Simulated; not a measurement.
Input file for the program: U-BHLYP/def2-TZVPP on CoH, 2S+1 = 3, a spin state set in the input, which need not be the lowest, a point of a bond scan (R = 1.530 Å).

Input for the program:
```yaml
crystal:
  periodic: [false, false, false]
  atoms:
    - {symbol: Co, position_ang: [0.00000000, 0.00000000, 0.00000000]}
    - {symbol: H, position_ang: [0.00000000, 0.00000000, 1.52992800]}
basis:
  gaussian:
    orbitals: def2-TZVPP
    pivot_positions_ang: [[0.00000000, 0.00000000, 0.00000000], [0.00000000, 0.00000000, 1.52992800]]
hamiltonian:
  xc: {name: BHLYP}
magnetization: {spin_polarized: true, initial_magnetization: 2}
output: {forces: true, orbitals: {seedname: ./end}}
```

Q: Predict the final total energy.

A: -1383.2697 hartree. Its determinant has ⟨S²⟩ = 2.12, a mixture of spin states.

Q: How many basis functions does it have, and what does it roughly cost on one machine?

A: 78 functions; about 15 core-seconds (a rough figure).
